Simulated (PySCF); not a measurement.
Gas-phase reaction: 2 SbCl5 + C ⇌ 2 SbCl3 + CCl4

Energies from PySCF, thermal terms from the rigid-rotor harmonic-oscillator model, ideal gas at 1 bar. † marks an energy on the PBE0/def2-TZVP geometry and frequencies; other levels use their own. Open shells (unrestricted): C (multiplicity 3); the rest are closed-shell singlets. Spin-orbit splitting is ignored; it lowers the true energy and changes the entropy of C. Sb: scalar-relativistic def2 core potential, no spin-orbit coupling.

ωB97M-V/def2-TZVP† gives ΔH°(298 K) = -658 kJ.

Q: What do PBE/def2-TZVP†, LDA/def2-TZVP†, PBE0/def2-TZVP give?

A: PBE/def2-TZVP†: -726 kJ; LDA/def2-TZVP†: -787 kJ; PBE0/def2-TZVP: -688 kJ. For scale, ΔH°(298 K) is -658 kJ at this level, -654 kJ at ωB97X-V/def2-TZVP†, and runs from -871 to -487 kJ over the 17 levels computed.
